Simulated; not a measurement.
Bond length: PBE against PBE0 for 12 species with C–H bonds (Å; each level at its own relaxed geometries; where no basis is named, def2-TZVP; DFT functionals carry a dispersion term only where D3 is named).

```
species                                                    quantity    PBE
----------------------------------------------------  -------------  -----
SiH(Me)3 (SMILES C[SiH](C)C), singlet                 mean C–H bond  1.100
Ga(Me)3 (SMILES [CH3][Ga]([CH3])[CH3]), singlet       mean C–H bond  1.100
Al(Me)F2, singlet                                     mean C–H bond  1.100
[Al(Me)2(NH3)]+, singlet                              mean C–H bond  1.101
Si(Me)2Cl2 (SMILES C[Si](C)(Cl)Cl), singlet           mean C–H bond  1.099
SiH2(Me)2 (SMILES C[SiH2]C), singlet                  mean C–H bond  1.100
disilylmethane, singlet                               mean C–H bond  1.102
Ga(Me)2(NH2) (SMILES [CH3][Ga]([CH3])[NH2]), singlet  mean C–H bond  1.099
Ga(Me)3(NH3), singlet                                 mean C–H bond  1.101
GeH3(tBu) (SMILES C[C](C)(C)[GeH3]), singlet          mean C–H bond  1.102
Al2(mu-Me)2H4, singlet                                mean C–H bond  1.104
Si(Me)Cl3, singlet                                    mean C–H bond  1.099
```

Problem. In which direction, and by how much, should these PBE values differ from PBE0?

Solution. Over these rows PBE lies above PBE0 in 12 and below it in 0. Mean signed difference +0.007 Å (median +0.007), mean absolute 0.007 Å. Range: +0.007 (SiH(Me)3 (SMILES C[SiH](C)C), singlet) to +0.007 (SiH(Me)3 (SMILES C[SiH](C)C), singlet); nearest: SiH(Me)3 (SMILES C[SiH](C)C), singlet; Ga(Me)3 (SMILES [CH3][Ga]([CH3])[CH3]), singlet; Al(Me)F2, singlet; [Al(Me)2(NH3)]+, singlet; Si(Me)2Cl2 (SMILES C[Si](C)(Cl)Cl), singlet; SiH2(Me)2 (SMILES C[SiH2]C), singlet; disilylmethane, singlet; Ga(Me)2(NH2) (SMILES [CH3][Ga]([CH3])[NH2]), singlet; Ga(Me)3(NH3), singlet; GeH3(tBu) (SMILES C[C](C)(C)[GeH3]), singlet; Al2(mu-Me)2H4, singlet; Si(Me)Cl3, singlet.

| species | quantity | PBE | PBE0 | PBE − PBE0 |
|---|---|---|---|---|
| SiH(Me)3 (SMILES C[SiH](C)C), singlet | mean C–H bond | 1.100 | 1.093 | +0.007 |
| Ga(Me)3 (SMILES [CH3][Ga]([CH3])[CH3]), singlet | mean C–H bond | 1.100 | 1.093 | +0.007 |
| Al(Me)F2, singlet | mean C–H bond | 1.100 | 1.093 | +0.007 |
| [Al(Me)2(NH3)]+, singlet | mean C–H bond | 1.101 | 1.094 | +0.007 |
| Si(Me)2Cl2 (SMILES C[Si](C)(Cl)Cl), singlet | mean C–H bond | 1.099 | 1.092 | +0.007 |
| SiH2(Me)2 (SMILES C[SiH2]C), singlet | mean C–H bond | 1.100 | 1.093 | +0.007 |
| disilylmethane, singlet | mean C–H bond | 1.102 | 1.095 | +0.007 |
| Ga(Me)2(NH2) (SMILES [CH3][Ga]([CH3])[NH2]), singlet | mean C–H bond | 1.099 | 1.092 | +0.007 |
| Ga(Me)3(NH3), singlet | mean C–H bond | 1.101 | 1.094 | +0.007 |
| GeH3(tBu) (SMILES C[C](C)(C)[GeH3]), singlet | mean C–H bond | 1.102 | 1.095 | +0.007 |
| Al2(mu-Me)2H4, singlet | mean C–H bond | 1.104 | 1.097 | +0.007 |
| Si(Me)Cl3, singlet | mean C–H bond | 1.099 | 1.092 | +0.007 |

PBE0 is itself an approximate functional, so these are differences between two approximations. How the rows were picked: each rests on the lowest structure that PBE0 found for a species, here main-group singlets alone whose bonds of this kind lie within 0.06 Å of each other, and only if it has the bonds drawn (isomer and cluster sets apart). 22 such values of this class stand on points that pass the checks (modes over 15 cm⁻¹, clear bonding, no singlet with degenerate open orbitals and, where defined, T1 under 0.022 for singlets or 0.03 for open shells and <S²> within 0.1 of the pure value); species with a large T1 in CCSD(T) are not taken. For 20 of them PBE reaches like points (same bonds, angles within 12°, torsions within 30°, angle sums at three-coordinate atoms within 8°) that pass too; the other 2 are left out, so the spread may be understated. These 12, one a species, are a random draw from those not tabulated elsewhere. Differences are taken before rounding.

GeH3(tBu) (SMILES C[C](C)(C)[GeH3]), singlet: The multiplicity was held at 1; other spin states were not compared, and one may lie lower.
